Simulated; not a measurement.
# W2NO2 MXene monolayer in a perpendicular field, part 2 of 2

What dipole does a perpendicular field induce in the W2NO2 MXene monolayer? A positive field points along +c.

Plane-wave DFT, PBE-D3(BJ), built-in PAW.

So far. Step 2 (Relaxing the slab): The lattice constant a goes from 3.054 to 3.172 Å.

## (3) Atoms held, field 0

A sawtooth potential applies the field, turning back in the middle of the vacuum. With the dipole correction the typed value is the field outside the slab. The induced dipole is small, so the SCF threshold is tight.

The cell differs from the one that the last finished run ended in (c 40.557 → 22.162 Å).

input.yaml reads:

```yaml
crystal:
  lattice:
    - [3.1715457691, 0.0, 0.0]
    - [-1.5857728846, 2.7466392053, 0.0]
    - [0.0, 0.0, 22.162010806]
  atoms:
    - { symbol: O, position: [0.3333333333, 0.6666666667, 0.4061003344] }
    - { symbol: W, position: [0.6666666667, 0.3333333333, 0.4532718036] }
    - { symbol: "N", position: [0.0, 0.0, 0.5] }
    - { symbol: W, position: [0.3333333333, 0.6666666667, 0.5467281964] }
    - { symbol: O, position: [0.6666666667, 0.3333333333, 0.5938996656] }
kpoints:
  mp_grid: { grid: [18, 18, 1] }
  band_path:
    path: [[0, 0, 0], [0.5, 0, 0], [0.33333333, 0.33333333, 0], [0, 0, 0]]
    npoints: 16
hamiltonian:
  xc: pbe
  dispersion: d3bj
scf:
  occupations: { method: fermi_dirac, width: 0.02585 }
  convergence: { dr2_threshold: 1.0e-10 }
efield:
  axis: 3
  dipole_correction: true
  ramp_position: 0.97
  ramp_width: 0.06
  amplitude: 0
output:
  dos: { projected: true, e_range: [-6, 5] }
  write_potential: true
  write_density: true
  volumetric_format: npy
  elf: true
```

Started as:

```bash
dft run input.yaml --threads 2 --pin off --max-ram 3072MiB --backend cpu --events-out ev --progress --plain --runs-dir out
```

Numbers of over 12 decimals in the logs are rounded to 6 here.

The program printed:

```text
[...]
Crystal: 5 atoms, lattice volume = 193.055 Å³
Basis set: ecut = 420 eV, 3795 PW (Γ)
Bands: 28, of which v1, the nominal top of the filled ones, is band 23 counted from 1 (22 counted from 0)
Symmetry: 6 space group operations
k-points: 37 of 324 (time reversal used)
[...]
SCF iter   1: F=—  HF=-22289.203810 eV  |F-HF|=—  |Δ(HF+E_count)|=         —  Δρ=5.80e-3  dr2=8.78e-2  ethr=1.77e-3  p=0.000 e·Å  D=6.46e-14 V/Å  ΔV_dip=-0.00 eV  dr2_dipole=1.15e-7  V_vac-E_F(+/−)=6.44/6.44 eV  ⟨swp⟩=11.7  Hψ=6518  notcnv=0
efield: sawtooth ramp at fractional position 0.9700 (set: `efield.ramp_position`, or a place that a band, a saddle search or an elastic batch's reference lends), width 0.0600; the density the first Hamiltonian is built on has a dipole p = 0.000 e·Å; the dipole correction subtracts the counter field D = 6.46e-14 V/Å, which shifts the + side's vacuum level by -0.00 eV against the − side's; the planar-averaged density in the ramp window peaks in size at 5.3e-6 e/Å³
[...]
SCF iter   2: F=—  HF=-22289.205500 eV  |F-HF|=—  |Δ(HF+E_count)|=   1.69e-3  Δρ=2.77e-3  dr2=3.25e-2  ethr=1.95e-4  p=0.000 e·Å  D=4.10e-5 V/Å  ΔV_dip=-0.00 eV  dr2_dipole=2.90e-7  V_vac-E_F(+/−)=5.28/5.28 eV  ⟨swp⟩=4.4  Hψ=2802  notcnv=0  defer=37
[...]
SCF iter   9: F=-22289.198501 eV  HF=-22289.198501 eV  |F-HF|=1.38e-10  |Δ(HF+E_count)|=   3.16e-9  Δρ=1.35e-7  dr2=3.15e-11  ethr=1.00e-12  p=-0.000 e·Å  D=-1.22e-7 V/Å  ΔV_dip=0.00 eV  dr2_dipole=2.00e-12  V_vac-E_F(+/−)=5.52/5.52 eV  ⟨swp⟩=11.8  Hψ=3817  notcnv=0
SCF 1 converged in 9 iterations: F = -22289.198501 eV  dr2 = 3.15e-11
[...]
NSCF: frozen V_eff on 49 k-points
efield: sawtooth ramp at fractional position 0.9700 (kept from the solve that this one continues, or follows in the run), width 0.0600; the density the first Hamiltonian is built on has a dipole p = -0.000 e·Å; the dipole correction subtracts the counter field D = -1.22e-7 V/Å, which shifts the + side's vacuum level by +0.00 eV against the − side's; the planar-averaged density in the ramp window peaks in size at 1.2e-6 e/Å³
[...]
SCF converged after 9 iterations
Free energy (F): -22289.198501 eV
[...]
Internal energy: -22289.192893 eV  (E = F + TS)
E sigma→0 (E₀):  -22289.195697 eV
Entropy (-TS):   -0.005608 eV (-1.122 meV/atom)
Fermi energy:    0.853679 eV
Dipole field:    D = 0.000002 V/Å  (p = 0.000002 e·Å, saw-weighted, corrected)
Work function:   Φ+ = 5.5187 eV   Φ− = 5.5187 eV
Levels:          The Fermi level and band energies are counted from a zero that moves with the ramp; work functions are not
[...]
--- Band table (eV; the first three rows and the last of 37) ---
  k-point 0: bands = [... 19 lower, -2.7668, -1.9258, -1.9258, 0.1028, 1.9596, 1.9596, 2.1364, 3.6152, ... 1 higher]
  k-point 1: bands = [... 19 lower, -2.6895, -1.7031, -1.6770, 0.0785, 1.9928, 2.0227, 2.1695, 3.5051, ... 1 higher]
  k-point 2: bands = [... 19 lower, -2.5709, -1.4650, -1.2397, 0.0911, 2.1057, 2.1614, 2.2772, 3.3233, ... 1 higher]
  k-point 36: bands = [... 19 lower, -3.8745, -0.1704, -0.1704, -0.0128, 2.7128, 2.7128, 3.3744, 5.0554, ... 1 higher]
```

Elapsed: 31 s, on 2 threads of Intel Xeon at 2.70GHz, shared host; peak memory 0.56 GiB; 60 s of CPU time.

The column dr2 measures how far the density is from self-consistency, as an energy; F and HF (Harris–Foulkes) agree once it is small.

This step gave:

```yaml
energy_at_zero_smearing: -22289.1957 eV
work_function_upper_face: 5.519 eV
dipole_along_the_normal: 1.94e-6 e·Å
```

Running mean over a fixed 2.5 Å (it still follows the layers) of the planar mean; the ramp of the sawtooth is left out. Table of electron's electrostatic potential energy less the Fermi level by z:

z (Å), electron's electrostatic potential energy less the Fermi level (eV) and a bar from the least value:
```
     2.95        5.5 ##############################
     3.40        5.5 ##############################
     3.84        5.5 ##############################
     4.28        5.5 ##############################
     4.73        5.5 ##############################
     5.17        5.5 ##############################
     5.61        5.5 ##############################
     6.06        5.5 ##############################
     6.50        5.5 ##############################
     6.94        5.4 ##############################
     7.39        4.7 #############################
     7.83        2.7 ##########################
     8.27       -0.4 ######################
     8.72       -4.4 ################
     9.16       -8.6 ###########
     9.60      -12.1 ######
    10.05      -14.3 ###
    10.49      -15.6 #
    10.93      -16.4 
    11.23      -16.4 
    11.67      -15.6 #
    12.12      -14.3 ###
    12.56      -12.1 ######
    13.00       -8.6 ###########
    13.45       -4.4 ################
    13.89       -0.4 ######################
    14.33        2.7 ##########################
    14.77        4.7 #############################
    15.22        5.4 ##############################
    15.66        5.5 ##############################
    16.10        5.5 ##############################
    16.55        5.5 ##############################
    16.99        5.5 ##############################
    17.43        5.5 ##############################
    17.88        5.5 ##############################
    18.32        5.5 ##############################
    18.76        5.5 ##############################
    19.21        5.5 ##############################
```

The density of states has structure finer than the step of the table below, so its rows give means over 0.25 eV, whole bins alone (the curve runs from -6 to 1.99 eV). Peaks (eV: height): -5.480: 8.80, -5.090: 9.21, -4.980: 8.52, -2.250: 14.4, 1.420: 10.2, 1.470: 11.1, 1.970: 8.94.

The density of states by energy, zero at the Fermi level; means over each step:

```csv
energy (eV),density of states (states/eV a cell)
-5.75,3.00
-5.50,4.36
-5.25,4.28
-5.00,7.23
-4.75,3.83
-4.50,2.54
-4.25,2.29
-4.00,2.54
-3.75,3.28
-3.50,1.30
-3.25,0.0890
-3.00,0
-2.75,0.0653
-2.50,0.935
-2.25,4.65
-2.00,1.57
-1.75,1.23
-1.50,1.10
-1.25,1.19
-1.00,2.05
-0.75,2.01
-0.50,2.07
-0.25,2.32
0.00,2.83
0.25,2.05
0.50,0
0.75,0
1.00,0.0441
1.25,1.78
1.50,8.11
1.75,6.45
```

Projected DOS per atom over height of the atomic layer and energy from the Fermi level. Layers: O W N W O from below.

Values in states/eV, 22 rows by 5 columns, each cell a mean:
```
0.26 2.71 0.39 2.71 0.26
0.25 2.87 0.37 2.87 0.25
0.00 0.22 0.01 0.22 0.00
0.00 0.00 0.00 0.00 0.00
0.02 0.24 0.06 0.24 0.02
0.12 1.30 0.30 1.30 0.12
0.11 0.88 0.14 0.88 0.11
0.17 0.81 0.14 0.81 0.17
0.25 0.55 0.13 0.55 0.25
0.16 0.35 0.07 0.35 0.16
0.20 0.41 0.07 0.41 0.20
0.54 1.07 0.11 1.07 0.54
0.14 0.25 0.02 0.25 0.14
0.00 0.00 0.00 0.00 0.00
0.16 0.02 0.12 0.02 0.16
0.69 0.08 0.42 0.08 0.69
1.07 0.14 0.48 0.14 1.07
0.84 0.26 0.31 0.26 0.84
1.27 0.33 0.48 0.33 1.27
2.35 0.57 0.39 0.57 2.35
1.46 0.51 0.08 0.51 1.46
1.08 0.52 0.14 0.52 1.08
```
Columns: height of the atomic layer (Å) from 9 to 13.2; rows upwards: energy from the Fermi level (eV) from -5.96 to 1.96.

Electronic bands along the path, in eV, zero at the Fermi level:

```csv
point,band 20,band 21,band 22,band 23,band 24,band 25,band 26,band 27
Γ,-3.62,-2.78,-2.78,-0.75,1.11,1.11,1.28,2.76
halfway,-3.89,-2.30,-1.12,-0.20,1.39,1.90,1.95,2.77
M,-3.75,-2.40,-0.10,0.11,1.30,1.63,1.73,3.76
halfway,-3.97,-1.85,-0.39,-0.34,1.51,1.92,1.99,3.67
K,-4.73,-1.02,-1.02,-0.87,1.86,1.86,2.52,4.20
halfway,-3.89,-2.12,-1.26,0.13,1.61,1.69,1.90,2.73
Γ,-3.62,-2.78,-2.78,-0.75,1.11,1.11,1.28,2.76
```

Electrostatic potential energy in the ca plane at fractional y = 0.333, with atoms of W and O within 0.2 Å of it. With pseudopotentials it is smooth inside the atoms' cores, unlike the true potential.

Ten even steps from '0' (-48 eV) to '9' (6 eV), each cell a mean:
```
99999999999999999985313688778789999999999999
99999999999999999862000378885126999999999999
99999999999999999861000278883004999999999999
99999999999999999872000478885237999999999999
99999999999999999986434788778889999999999999
99999999999999999988777877557899999999999999
99999999999999999998888876546899999999999999
99999999999999999988777887667899999999999999
```
Columns run along c (16.0 Å, from fractional 0.12 to 0.84 of the cell; values clipped at the 3rd and 97th percentile), rows up along a (3.2 Å). Atoms in or near the plane, at fractional coordinates: W at (0.45, 0.67), O at (0.59, 0.67).

Valence density in the ca plane at fractional y = 0.333, with atoms of W and O within 0.2 Å of it. It is the smooth field of the valence electrons, not physical close to the nuclei.

Ten steps, logarithmic in the rise over the least value, from '0' (0.0 e/Å³) to '9' (6.9 e/Å³), each cell a mean:
```
00000000000000000001235776443345553100000000
00000000000000000001248998633357985200000000
00000000000000000001258998643358996310000000
00000000000000000001247998533357875200000000
00000000000000000001235665444444543100000000
00000000000000000012344334444554321000000000
00000000000000000012343334455554210000000000
00000000000000000012334444444444321000000000
```
Columns run along c (16.0 Å, from fractional 0.07 to 0.79 of the cell), rows up along a (3.2 Å). Atoms in or near the plane, at fractional coordinates: W at (0.45, 0.67), O at (0.59, 0.67).

ELF in the ca plane at fractional y = 0.333, with atoms of W and O within 0.2 Å of it. It is the smooth field of the valence electrons, not physical close to the nuclei.

Values, 5 rows by 16 columns, each cell a mean:
```
0.00 0.00 0.00 0.00 0.00 0.03 0.16 0.51 0.36 0.21 0.60 0.68 0.16 0.00 0.00 0.00
0.00 0.00 0.00 0.00 0.00 0.02 0.21 0.46 0.49 0.23 0.61 0.78 0.28 0.01 0.00 0.00
0.00 0.00 0.00 0.00 0.00 0.04 0.18 0.51 0.37 0.21 0.60 0.67 0.16 0.00 0.00 0.00
0.00 0.00 0.00 0.00 0.01 0.15 0.46 0.22 0.36 0.25 0.22 0.16 0.02 0.00 0.00 0.00
0.00 0.00 0.00 0.00 0.01 0.15 0.47 0.21 0.37 0.25 0.20 0.14 0.02 0.00 0.00 0.00
```
Columns run along c (16.0 Å, from fractional 0.12 to 0.84 of the cell), rows up along a (3.2 Å). Atoms in or near the plane, at fractional coordinates: W at (0.45, 0.67), O at (0.59, 0.67).

The work function of the upper face is 5.52 eV.

## (4) Single point, field 0.1 V/Å

input.yaml, as its differences from that of step 3:

```diff
@@ -27,5 +27,4 @@
   ramp_width: 0.06
-  amplitude: 0
+  amplitude: 0.1
 output:
-  dos: { projected: true, e_range: [-6, 5] }
   write_potential: true
@@ -33,2 +32 @@
   volumetric_format: npy
-  elf: true
```

The program printed:

```text
[...]
Crystal: 5 atoms, lattice volume = 193.055 Å³
Basis set: ecut = 420 eV, 3795 PW (Γ)
Bands: 28, of which v1, the nominal top of the filled ones, is band 23 counted from 1 (22 counted from 0)
Symmetry: 6 space group operations
k-points: 37 of 324 (time reversal used)
[...]
k-point 0: bands = [... 19 lower, -2.7669, -1.9260, -1.9260, 0.1026, 1.9594, 1.9594, 2.1361, 3.6150, ... 1 higher]
  k-point 1: bands = [... 19 lower, -2.6896, -1.7033, -1.6772, 0.0783, 1.9926, 2.0224, 2.1693, 3.5046, ... 1 higher]
  k-point 2: bands = [... 19 lower, -2.5710, -1.4653, -1.2400, 0.0908, 2.1054, 2.1610, 2.2770, 3.3227, ... 1 higher]
  k-point 36: bands = [... 19 lower, -3.8722, -0.1722, -0.1690, -0.0130, 2.7124, 2.7127, 3.3742, 5.0526, ... 1 higher]
[key lines of the parts left out:]
SCF converged after 11 iterations
Free energy (F): -22289.199741 eV
Fermi energy:    0.853441 eV
Dipole field:    D = 0.023244 V/Å  (p = 0.024799 e·Å, saw-weighted, corrected)
```

It took 34 s on 2 threads; peak memory 0.54 GiB.

The dipole is 0.0248 e·Å.

## (5) Atoms held, field -0.1 V/Å

input.yaml, as its differences from that of step 4:

```diff
@@ -27,3 +27,3 @@
   ramp_width: 0.06
-  amplitude: 0.1
+  amplitude: -0.1
 output:
```

The program printed:

```text
[...]
Crystal: 5 atoms, lattice volume = 193.055 Å³
Basis set: ecut = 420 eV, 3795 PW (Γ)
Bands: 28, of which v1, the nominal top of the filled ones, is band 23 counted from 1 (22 counted from 0)
Symmetry: 6 space group operations
k-points: 37 of 324 (time reversal used)
[...]
k-point 0: bands = [... 19 lower, -2.7669, -1.9260, -1.9260, 0.1026, 1.9594, 1.9594, 2.1361, 3.6150, ... 1 higher]
  k-point 1: bands = [... 19 lower, -2.6896, -1.7033, -1.6772, 0.0783, 1.9926, 2.0224, 2.1693, 3.5046, ... 1 higher]
  k-point 2: bands = [... 19 lower, -2.5710, -1.4653, -1.2400, 0.0908, 2.1054, 2.1610, 2.2770, 3.3227, ... 1 higher]
  k-point 36: bands = [... 19 lower, -3.8722, -0.1722, -0.1690, -0.0130, 2.7124, 2.7127, 3.3742, 5.0526, ... 1 higher]
[key lines of the parts left out:]
SCF converged after 11 iterations
Free energy (F): -22289.199741 eV
Fermi energy:    0.853441 eV
Dipole field:    D = -0.023244 V/Å  (p = -0.024799 e·Å, saw-weighted, corrected)
```

The job ended after 32 s (2 threads; peak memory 0.55 GiB).

The dipole is -0.0248 e·Å.

## (6) Response, atoms held

This step: plane-wave DFT, PBE-D3(BJ), built-in PAW; response to a field along the normal, atoms held.

The dipoles give the slope, and the difference of two potentials shows where the field is screened.

Numbers from this step:

```
equivalent conductor thickness p/(ε₀AE) : 5.151 Å
distance between the outer atoms        : 4.162 Å
```

Dipole of the cell against applied field:

```csv
applied field (V/Å),dipole of the cell (e·Å)
-0.1000,-0.0248
0.0000,1.9e-6
0.1000,0.0248
```

Local field over the applied field, running mean. From the potentials at -0.1 and 0.1 V/Å; running mean over 2.5 Å. The local field over applied field by z:

z (Å), local field over applied field and a bar:
```
      4.5      1.000 ##############################
      5.0      0.999 ##############################
      5.5      0.998 ##############################
      6.0      0.992 ##############################
      6.5      0.975 #############################
      7.0      0.925 ############################
      7.5      0.820 ########################
      8.0      0.671 ####################
      8.5      0.496 ###############
      9.0      0.325 #########
      9.5      0.179 #####
     10.0      0.081 ##
     10.5      0.032 
     11.0      0.022 
     11.5      0.026 
     12.0      0.060 #
     12.5      0.141 ####
     13.0      0.274 ########
     13.5      0.440 #############
     14.0      0.616 ##################
     14.5      0.776 #######################
     15.0      0.897 ###########################
     15.5      0.964 #############################
     16.0      0.989 ##############################
     16.5      0.997 ##############################
     17.0      0.999 ##############################
     17.5      1.000 ##############################
     18.0      1.000 ##############################
```

Electrons, planar mean, per unit field. Induced electron density against z:

```csv
z (Å),induced electron density (e/Å³ per V/Å)
4.14,1.8e-7
4.58,6.4e-7
4.88,1.3e-6
5.32,4.4e-6
5.61,1.0e-5
6.06,3.2e-5
6.35,6.9e-5
6.80,2.1e-4
7.09,4.2e-4
7.54,0.00111
7.83,0.00197
8.27,0.00349
8.57,0.0031
9.01,0.00208
9.46,8.9e-4
9.75,4.5e-5
10.19,5.1e-4
10.49,4.3e-4
10.93,2.6e-4
11.23,-2.6e-4
11.67,-4.3e-4
11.97,-5.1e-4
12.41,-4.5e-5
12.71,-8.9e-4
13.15,-0.00208
13.59,-0.0031
13.89,-0.00349
14.33,-0.00197
14.63,-0.00111
15.07,-4.2e-4
15.37,-2.1e-4
15.81,-6.9e-5
16.10,-3.2e-5
16.55,-1.0e-5
16.84,-4.4e-6
17.29,-1.3e-6
17.58,-6.4e-7
18.03,-1.8e-7
```

By hand: between -0.1 and 0.1 V/Å the dipole changes by 0.04960 e·Å, a slope of 0.2480 e·Å²/V. A perfect conductor of thickness t has p = ε₀AEt, so t = 180.95 × 0.2480 / 8.711 = 5.15 Å (e/ε₀ = 180.95 V·Å, A in Å²).

The induced dipole is that of a conductor 5.15 Å thick.

## (7) Results

| Property | Result |
| --- | --- |
| gap without field | none |
| work function, upper face | 5.52 eV |
| equivalent conductor thickness, atoms held | 5.15 Å |

In words: The induced dipole equals that of a perfect conductor 5.15 Å thick, while the outer atoms lie 4.16 Å apart. There is no gap over 0.03 eV, with or without the field. The first relaxation ran with spin and lost its moment, and the later runs have none; other magnetic states were not tried. Spin-orbit coupling is left out, which matters for the bands of elements this heavy. The MXene's terminations sit over the metal atoms of its far layer; the site over carbon or nitrogen, which some compounds prefer, was not run.

[Logs are printed without paths, hosts, clocks, repeated set-up lines and the standing remarks that a program may print on its own settings, such as how far it seeks lower states.]

[Hosts, paths, dates, database ids (printed as entryN), source tags and the programs' standing remarks are cut or masked in the printed files.]

[Maps of the electrostatic potential energy from the program leave out the sawtooth potential of an applied field or a dipole correction, so their vacuum need not be flat; planar profiles and work functions include it.]

[The density of states shown here was stored with 400 of the rows of the run's finer table, so its peaks can read low, often by over a quarter, or be missed, and its means over a window can be off by a tenth or more.]
